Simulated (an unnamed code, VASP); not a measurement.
# BN (Qingsongite): VASP beside the unnamed code, part 2 of 2

Wanted: the spread between two codes on one cell, functional and k mesh.  The cell comes out of the VASP series on this material, whose earlier steps may have relaxed, scaled or displaced it; both programs get it as it stands.

VASP 6.6.1 and the unnamed code.

So far: The starting structure; VASP: zone-centre phonons, r2SCAN; the unnamed code: zone-centre phonons, r2SCAN; Comparison.

## (5) VASP: band structure, HSE06

Level of this step: HSE06; plane waves and PAW (B, N) (VASP).

Levels along a path test the potential and the projectors away from the mesh points.

File INCAR:

```
SYSTEM = BN
PREC = Accurate
ENCUT = 520
EDIFF = 1E-06
NELM = 100
ISMEAR = 0
SIGMA = 0.05
LREAL = .FALSE.
ALGO = Normal
LHFCALC = .TRUE.
AEXX = 0.25
GGA = PE
HFSCREEN = 0.2
LASPH = .TRUE.
NBANDS = 10
PRECFOCK = Fast
LORBIT = 11
LWAVE = .FALSE.
LCHARG = .FALSE.
KPAR = 2
```

File POSCAR:

```
BN
1.0
    0.0000000000      1.8065386332      1.8065386332
    1.8065386332      0.0000000000      1.8065386332
    1.8065386332      1.8065386332      0.0000000000
B N
1 1
Direct
    0.0000000000      0.0000000000      0.0000000000
    0.2500000000      0.2500000000      0.2500000000
```

File KPOINTS:

```
Automatic mesh
0
Gamma
7 7 7
0 0 0
```

File KPOINTS_OPT:

```
Line mode
6
Line-mode
Reciprocal
  0.00000000   0.00000000   0.00000000 GAMMA
  0.50000000   0.00000000   0.50000000 X

  0.50000000   0.00000000   0.50000000 X
  0.50000000   0.25000000   0.75000000 W

  0.50000000   0.25000000   0.75000000 W
  0.37500000   0.37500000   0.75000000 K

  0.37500000   0.37500000   0.75000000 K
  0.00000000   0.00000000   0.00000000 GAMMA

  0.00000000   0.00000000   0.00000000 GAMMA
  0.50000000   0.50000000   0.50000000 L

  0.50000000   0.50000000   0.50000000 L
  0.62500000   0.25000000   0.62500000 U

  0.62500000   0.25000000   0.62500000 U
  0.50000000   0.25000000   0.75000000 W

  0.50000000   0.25000000   0.75000000 W
  0.50000000   0.50000000   0.50000000 L

  0.50000000   0.50000000   0.50000000 L
  0.37500000   0.37500000   0.75000000 K

  0.62500000   0.25000000   0.62500000 U
  0.50000000   0.00000000   0.50000000 X
```

PAW data sets: B and N (PBE family, release 64).

Command:

```sh
mpirun -np 2 vasp_std
```

Numbers of over 12 decimals in the logs are rounded to 6 here.

The log of the run:

```text
[banner, memory and clock lines left out]
running    2 mpi-ranks, on    1 nodes
[...]
LDA part: xc-table for (Slater+PW92), standard interpolation
 found WAVECAR, reading the header
 POSCAR, INCAR and KPOINTS ok, starting setup
[...]
reading WAVECAR
 the WAVECAR file was read successfully
 initial charge from wavefunction
 entering main loop
       N       E                     dE             d eps       ncg     rms          rms(c)
DAV:   1    -0.203630667200E+02   -0.20363E+02   -0.14128E-01   400   0.354E+00    0.327E-01
DAV:   2    -0.203611288299E+02    0.19379E-02   -0.46332E-03   442   0.663E-01    0.154E-01
DAV:   3    -0.203609385558E+02    0.19027E-03   -0.28186E-03   470   0.342E-01    0.434E-02
DAV:   4    -0.203610248903E+02   -0.86334E-04   -0.16483E-04   446   0.100E-01    0.262E-02
DAV:   5    -0.203610148848E+02    0.10006E-04   -0.15404E-05   448   0.277E-02    0.124E-02
DAV:   6    -0.203610144364E+02    0.44841E-06   -0.97100E-06   420   0.200E-02
   1 F= -.20361014E+02 E0= -.20361014E+02  d E =-.439905E-14
 Start KPOINTS_OPT (optional k-point list driver)
k-point batch [1-20\60]
       N       E                     dE             ncg
DAV:   1     0.196807394820E+03   -0.77170E+04      416
DAV:   2    -0.354555327980E+03   -0.55136E+03      464
DAV:   3    -0.370295704222E+03   -0.15740E+02      458
DAV:   4    -0.370416493849E+03   -0.12079E+00      452
DAV:   5    -0.370416950426E+03   -0.45658E-03      452
DAV:   6    -0.370416951012E+03   -0.58632E-06      450
[...]
k-point batch [41-60\60]
       N       E                     dE             ncg
DAV:   1     0.168036244604E+03   -0.84694E+04      416
DAV:   2    -0.398177061859E+03   -0.56621E+03      450
DAV:   3    -0.413857037063E+03   -0.15680E+02      482
DAV:   4    -0.413958888614E+03   -0.10185E+00      458
DAV:   5    -0.413959180209E+03   -0.29160E-03      464
DAV:   6    -0.413959180623E+03   -0.41313E-06      462
```

Hardware: 2 MPI ranks of AMD EPYC 7R43 (Zen 3), shared host.

OUTCAR, selected parts (step 5):

```text
 POSITION                                       TOTAL-FORCE (eV/Angst)
 -----------------------------------------------------------------------------------
      0.00000      0.00000      0.00000        -0.000000     -0.000000     -0.000000
      0.90327      0.90327      0.90327         0.000000      0.000000      0.000000
 -----------------------------------------------------------------------------------
    total drift:                                0.000002      0.000001      0.000001

  FREE ENERGIE OF THE ION-ELECTRON SYSTEM (eV)
  ---------------------------------------------------
  free  energy   TOTEN  =       -20.3610144364 eV

  energy  without entropy=      -20.3610144364  energy(sigma->0) =      -20.36101444

[... 1 part as in an earlier step ...]

[... 2 further parts left out ...]
[key lines of the parts left out:]
E-fermi :   6.8013
```

## (6) the unnamed code: band structure, HSE06

The same cell, functional, mesh and smearing now go to the unnamed code, which takes its cutoff from its data sets.

The cell comes out of the VASP series on this material, whose earlier steps may have relaxed, scaled or displaced it; both programs get it as it stands.

File input.yaml:

```yaml
crystal:
  lattice:
    - [0.0, 1.8065386332, 1.8065386332]
    - [1.8065386332, 0.0, 1.8065386332]
    - [1.8065386332, 1.8065386332, 0.0]
  atoms:
    - { symbol: B, position: [0.0, 0.0, 0.0] }
    - { symbol: "N", position: [0.25, 0.25, 0.25] }
hamiltonian:
  xc: { exchange: pbe, correlation: pbe, exx: { coeff: 0.25, omega: 0.2 } }
  pseudopotentials: { kind: paw }
kpoints:
  mp_grid: { grid: [7, 7, 7] }
  band_path:
    path:
      - [0.0, 0.0, 0.0]
      - [0.5, 0.0, 0.5]
      - [0.5, 0.2, 0.7]
      - [0.4, 0.35, 0.75]
      - [0.15, 0.15, 0.3]
      - [0.2, 0.2, 0.2]
      - [0.55, 0.4, 0.55]
      - [0.6, 0.25, 0.65]
      - [0.5, 0.25, 0.75]
      - [0.5, 0.5, 0.5]
      - [0.375, 0.375, 0.75]
      - [0.5, 0.0, 0.5]
    npoints: 1
scf:
  occupations: { method: gaussian, width: 0.05 }
  n_extra_bands: 7
output:
  forces: true
  stress: true
  eigenvalues: true
```

Command:

```sh
dft run input.yaml --threads 4 --pin off --max-ram 9216MiB --backend cpu --events-out ev --progress --plain --runs-dir out
```

The log of the run:

```text
[...]
P = ⅓ Tr σ = -5.5231 GPa (-55.231 kbar)
--- Band table (eV; the first three rows and the last of 20) ---
  k-point 0: bands = [-11.7913, 10.3289, 10.3289, 10.3289, 20.9304, 20.9304, 20.9304, 22.4891, ... 3 higher]
  k-point 1: bands = [-11.2585, 7.7916, 9.8171, 9.8171, 21.3347, 21.6988, 21.6988, 24.1296, ... 3 higher]
  k-point 2: bands = [-9.7351, 3.2133, 8.8949, 8.8949, 21.8390, 22.7338, 22.7338, 26.5116, ... 3 higher]
  k-point 19: bands = [-5.6455, 1.6555, 2.2433, 4.8357, 20.7941, 25.4610, 27.1404, 28.3902, ... 3 higher]
[key lines of the parts left out:]
Free energy (F): -542.454794 eV
Fermi energy:    13.372204 eV
```

Wall time 8.3 s (4 threads of Arm Neoverse V2, shared host); peak memory 0.54 GiB; 30 s of CPU time.

## (7) Side by side

What differs besides the data sets and the points named for the pairs above, as far as they apply: exact exchange at q = 0 is treated differently, which shows on coarse meshes; the cutoff is 420 eV in the unnamed code and 520 eV in VASP; VASP takes a coarser grid for exact exchange (PRECFOCK = Fast). Total energies have different zeros and are not compared.

Compared:

```
                     quantity  unnamed  VASP  difference
gap over the path points (eV)   5.813  5.798      +0.015
```

Levels at points of the path, from each program's valence-band top (eV; 3 filled, then empty):

```
k (reciprocal lattice)                               unnamed                                  VASP
     0.000 0.000 0.000      0.00 0.00 0.00 10.60 10.60 10.60      0.00 0.00 0.00 10.58 10.58 10.58
     0.500 0.000 0.500    -9.78 -5.32 -5.32 5.81 10.78 20.52    -9.78 -5.32 -5.32 5.80 10.77 20.51
     0.500 0.200 0.700   -8.67 -7.15 -6.85 10.39 14.87 16.29   -8.68 -7.16 -6.86 10.38 14.86 16.30
     0.400 0.350 0.750    -8.89 -8.24 -4.62 8.65 14.79 17.82    -8.89 -8.24 -4.62 8.64 14.78 17.82
     0.150 0.150 0.300   -4.77 -3.06 -0.72 11.92 12.03 12.66   -4.78 -3.07 -0.72 11.90 12.03 12.65
     0.200 0.200 0.200   -4.33 -0.89 -0.89 11.21 11.87 11.87   -4.33 -0.89 -0.89 11.21 11.85 11.85
     0.550 0.400 0.550  -11.11 -4.00 -2.79 11.04 13.83 14.08  -11.12 -4.00 -2.79 11.03 13.83 14.07
     0.600 0.250 0.650    -8.89 -8.24 -4.62 8.65 14.79 17.82    -8.89 -8.24 -4.62 8.64 14.78 17.82
     0.500 0.250 0.750   -8.34 -7.55 -6.99 11.27 15.41 16.32   -8.35 -7.55 -7.00 11.26 15.41 16.32
     0.500 0.500 0.500  -11.64 -2.11 -2.11 11.89 12.56 12.56  -11.65 -2.11 -2.11 11.89 12.54 12.54
```

Among the levels compared (up to four filled and three empty ones at each point), filled levels agree within 8 meV and empty ones within 19 meV.

## (8) Outcome

```json
{"difference in mode 4 to 6 (zone-centre phonons, r2SCAN)": "-0.077 %", "difference in gap over the path points (band structure, HSE06)": "0.015 eV"}
```

What this shows: The difference in gap over the path points is 0.015 eV (band structure, HSE06), within the 0.08 eV picked in this series as the mark of a large difference. How closely two codes agree says nothing of how well the functional describes the real material.

[Lines on the potential files, build, host, timing and source positions are cut from VASP's logs without a mark.]

[Logs are printed without paths, hosts, clocks, repeated set-up lines and the standing remarks that a program may print on its own settings, such as how far it seeks lower states.]

[Hosts, paths, dates, database ids (printed as entryN), source tags and the programs' standing remarks are cut or masked in the printed files.]
